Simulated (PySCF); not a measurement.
C2H6Br2GeO2, SMILES `[Ge]([O]C)([O]C)([Br])[Br]` (C–O–Ge–Br torsion -179°, Br–Ge–O–C torsion 63°), neutral singlet in the gas phase. 

Cartesian coordinates (Å):
SMILES: C[O][Ge]([Br])([Br])[O]C
```xyz
13

C     -2.2827     0.5326     0.7703
O     -1.4813    -0.5984     1.0403
Ge    -0.0641    -0.9280     0.0768
Br     0.8706    -2.8552     0.8481
Br    -0.6112    -1.1468    -2.1453
O      1.0275     0.4324     0.2516
C      2.2637     0.4911    -0.4197
H     -1.7262     1.4735     0.9184
H     -3.1291     0.5105     1.4719
H     -2.6844     0.5166    -0.2581
H      2.1405     0.4461    -1.5162
H      2.7373     1.4500    -0.1628
H      2.9394    -0.3245    -0.1074
```
Charge 0, multiplicity 1.

All levels are single points at this geometry (PBE0-D3(BJ)/def2-SVP); Pople sets use spherical d functions. Orbital energies aren't observables, and empty levels follow the basis.

B3LYP/LANL2DZ in PySCF gives gap (eV) = 6.21.

Problem. Estimate the gap (eV) from each of these levels: PBE0-D3(BJ)/def2-TZVP in PySCF; B3LYP/3-21G in PySCF; B3LYP/6-31G* in PySCF; BP86/6-31G* in PySCF; M06-2X/6-31G* in PySCF.

Solution. 
```tsv
level	gap (eV)
PBE0-D3(BJ)/def2-TZVP in PySCF	7.00
B3LYP/3-21G in PySCF	6.28
B3LYP/6-31G* in PySCF	6.30
BP86/6-31G* in PySCF	4.34
M06-2X/6-31G* in PySCF	9.48
```
